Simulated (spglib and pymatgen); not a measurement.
La3Ni3Bi4: a form to analyse

```
La3Ni3Bi4
1.0
   -4.97694     4.97694     4.97694
    4.97694    -4.97694     4.97694
    4.97694     4.97694    -4.97694
La Ni Bi
6 6 8
Direct
  0.12500   0.87500   0.25000
  0.37500   0.62500   0.75000
  0.25000   0.12500   0.87500
  0.75000   0.37500   0.62500
  0.87500   0.25000   0.12500
  0.62500   0.75000   0.37500
  0.62500   0.37500   0.25000
  0.87500   0.12500   0.75000
  0.25000   0.62500   0.37500
  0.75000   0.87500   0.12500
  0.37500   0.25000   0.62500
  0.12500   0.75000   0.87500
  0.34966   0.34966   0.34966
  0.65034   0.50000   0.00000
  0.50000   0.00000   0.15034
  0.00000   0.65034   0.50000
  0.15034   0.50000   0.00000
  0.84966   0.84966   0.84966
  0.00000   0.15034   0.50000
  0.50000   0.00000   0.65034
```

Q: Give the reciprocal lattice vectors (with 2π) and the volume of the Brillouin zone.

A: rows in 1/Å:
```
0.0000  0.6312  0.6312
0.6312  0.0000  0.6312
0.6312  0.6312  0.0000
```

Zone volume 0.5030 Å⁻³.

Q: How many irreducible k-points remain of a Γ-centred 6×6×6 mesh, with time reversal?

A: 16 of 216.

Q: Give a standard band path and its points in this reciprocal basis.

A: Several could match; the one computed here: the path of Hinuma et al. (seekpath, lattice type cI1): Γ–H, H–N, N–Γ, Γ–P, P–H, P–N.

```tsv
point	k1	k2	k3
Γ	0.0000	0.0000	0.0000
H	0.5000	-0.5000	0.5000
N	0.0000	0.0000	0.5000
P	0.2500	0.2500	0.2500
```

The structure is the DFT-relaxed one (GGA, GGA+U or r2SCAN) of Materials Project entry mp-1211407. By spglib and pymatgen, symprec 0.01 Å.
